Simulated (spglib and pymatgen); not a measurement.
TbAs: a form to analyse

Space group Fm-3m (No. 225); a = b = c = 5.8392 Å, α = β = γ = 90.00°

```csv
atom,site,symmetry,x,y,z
Tb,4b,m-3m,0.5000,0.5000,0.5000
As,4a,m-3m,0.0000,0.0000,0.0000
```

Question: List the strongest reflections for Co Kα radiation (λ = 1.79026 Å).

Answer: Simulated powder pattern, Co Kα, λ = 1.79026 Å (kinematic, ideal powder, no thermal factors, no anomalous dispersion; the 30 strongest lines at most, above 1 %, up to 2θ = 90°):

```csv
2θ (°),d (Å),I/Imax (%),hkl
30.80,3.371,22,(111)
35.71,2.920,100,(200)
51.39,2.064,73,(220)
61.12,1.761,11,(311)
64.15,1.686,25,(222)
75.64,1.460,12,(400)
83.86,1.340,4.7,(331)
86.56,1.306,35,(420)
```

Structure: Materials Project mp-2640, relaxed with DFT. Worked out with spglib and pymatgen to 0.01 Å.
